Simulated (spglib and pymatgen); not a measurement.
Space group P4/nmm, origin choice 1 (No. 129); a = b = 4.172 Å, c = 9.575 Å, α = β = γ = 90.00°

```json
[
 {"atom": "Pr", "site": "2c", "symmetry": "4mm", "x": "0.0000", "y": "0.5000", "z": "0.2575"},
 {"atom": "P", "site": "2b", "symmetry": "-4m2", "x": "0.5000", "y": "0.5000", "z": "0.5000"},
 {"atom": "P", "site": "2c", "symmetry": "4mm", "x": "0.5000", "y": "0.0000", "z": "0.1380"},
 {"atom": "Rh", "site": "2a", "symmetry": "-4m2", "x": "0.0000", "y": "0.0000", "z": "0.0000"},
 {"atom": "Rh", "site": "2c", "symmetry": "4mm", "x": "0.5000", "y": "0.0000", "z": "0.3895"}
]
```

Question: List all atoms of the conventional cell.

Answer: 10 atoms, in fractional coordinates:

```json
[
 {"atom": "Pr", "x": "0.0000", "y": "0.5000", "z": "0.2575"},
 {"atom": "Pr", "x": "0.5000", "y": "0.0000", "z": "0.7425"},
 {"atom": "P", "x": "0.0000", "y": "0.0000", "z": "0.5000"},
 {"atom": "P", "x": "0.5000", "y": "0.5000", "z": "0.5000"},
 {"atom": "P", "x": "0.0000", "y": "0.5000", "z": "0.8620"},
 {"atom": "P", "x": "0.5000", "y": "0.0000", "z": "0.1380"},
 {"atom": "Rh", "x": "0.0000", "y": "0.0000", "z": "0.0000"},
 {"atom": "Rh", "x": "0.5000", "y": "0.5000", "z": "0.0000"},
 {"atom": "Rh", "x": "0.0000", "y": "0.5000", "z": "0.6105"},
 {"atom": "Rh", "x": "0.5000", "y": "0.0000", "z": "0.3895"}
]
```

The structure is the DFT-relaxed one (GGA, GGA+U or r2SCAN) of Materials Project entry mp-1079288. (spglib and pymatgen; tolerance 0.01 Å.)
